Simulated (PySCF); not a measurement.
Gas-phase reaction: 2 SnHF3 ⇌ SnF2 + 2 F2 + SnH2

Energies from PySCF, thermal terms from the rigid-rotor harmonic-oscillator model, ideal gas at 1 bar. † marks an energy on the PBE0/def2-TZVP geometry and frequencies. CCSD(T) freezes the core. All species are closed-shell singlets. Sn: scalar-relativistic def2 core potential, no spin-orbit coupling. SnHF3, SnH2: computed as isolated molecules; such fragments, hydroxides, amides, oligomers or adducts are transient or little studied in the gas. CCSD(T) isn't extrapolated to the basis-set limit.

M06-2X/def2-TZVP† gives ΔH°(298 K) = 1369 kJ.

**Question.** What do PBE0/def2-SVP†, PBE/def2-TZVP†, CCSD(T)/def2-TZVPP† give?

**Answer.** PBE0/def2-SVP†: 1194 kJ; PBE/def2-TZVP†: 1198 kJ; CCSD(T)/def2-TZVPP†: 1281 kJ. For scale, ΔH°(298 K) is 1369 kJ at this level, 1281 kJ at ωB97M-V/def2-TZVP†, and runs from 667 to 1372 kJ over the 18 levels computed.
